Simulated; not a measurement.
Species: SiF (charge 0, doublet). SMILES: F[Si]
Coordinates optimised at B3LYP-D3(BJ)/def2-TZVP:
```
Si
F 1 1.6188
```
Charge 0, spin multiplicity 2.

Wanted: vertical electron affinity (to the triplet state of charge -1; a negative value means that the extra electron is unbound and the number depends on the basis; each state is the SCF solution reached for its spin), in eV. Cores are frozen in the correlated levels unless marked. Open shells are spin-unrestricted. No spin-orbit coupling. No relativistic terms. Anions need diffuse functions: aug- sets have them; def2-D sets add few. CBS(X,Y): correlation extrapolated as X^-3; Hartree-Fock from the larger set.

| level | program | vertical electron affinity (eV) | minus last row |
|---|---|---|---|
| SVWN5/def2-TZVPD | unnamed code | 0.74 | -0.08 |
| PBE/def2-TZVPD | unnamed code | 0.66 | -0.16 |
| CCSD/def2-QZVPPD | unnamed code | 0.67 | -0.15 |
| CCSD/CBS(aug-cc-pV(T+d)Z,aug-cc-pV(Q+d)Z) | unnamed code | 0.77 | -0.05 |
| CCSD(T)/aug-cc-pV(D+d)Z | unnamed code | 0.68 | -0.14 |
| CCSD(T)/def2-SVPD | unnamed code | 0.24 | -0.58 |
| CCSD(T)/CBS(aug-cc-pV(T+d)Z,aug-cc-pV(Q+d)Z) | unnamed code | 0.82 | 0.00 |
